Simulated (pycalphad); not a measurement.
Source of the numbers: pycalphad with the COST 507 light-alloy database (1999); pressure 1 atm. The database dates from 1999; later assessments differ in places, in temperatures and in the compounds included. Diffusion is slow at the low end, where real alloys seldom reach equilibrium.

# Al-6.2W (at.%): equilibrium cooling sequence

| T (°C) | phases above | phases below |
|---|---|---|
| 1274.1 | liquid | AL4W + liquid |
| 877 ± 1 | AL4W + liquid | AL5W + liquid |
| 696.4 | AL5W + liquid | AL12W + liquid |
| 660.4 | AL12W + liquid | AL12W + fcc |

Changes were sought between steps of 75 K, so a narrower field can be missed.

Database names, with the compositions (at.%) that they take in these runs: AL4W: Al 80 W 20; AL5W: Al 83 W 17; AL12W: Al 92 W 8.
